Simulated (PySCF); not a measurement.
ReO₃Cl, SMILES [O]=[Re]([Cl])(=[O])=[O], multiplicity 1.

Geometry optimised at B3LYP-D3(BJ)/def2-SVP. The multiplicity is an assumed one; no other spin state was optimised. The isomer is the one that the SMILES or the coordinates give; other isomers of the formula were not compared. The def2 effective core potentials stand for the cores of Re; spin–orbit coupling is left out.

All values below come from PySCF with CAM-B3LYP/def2-TZVP.

Symmetry labels are those of the subgroup Cs that the program uses (full group C3v).

Computed valence orbital energies around the gap with their symmetry:
| orbital | symmetry | energy (eV) |
|---|---|---|
| HOMO−7 | A" | -15.12 |
| HOMO−6 | A' | -13.96 |
| HOMO−5 | A' | -12.47 |
| HOMO−4 | A' | -12.32 |
| HOMO−3 | A" | -12.32 |
| HOMO−2 | A' | -11.66 |
| HOMO−1 | A" | -11.66 |
| HOMO | A" | -11.58 |
| LUMO | A" | -2.52 |
| LUMO+1 | A' | -2.52 |
| LUMO+2 | A' | -1.77 |
| LUMO+3 | A' | 0.07 |
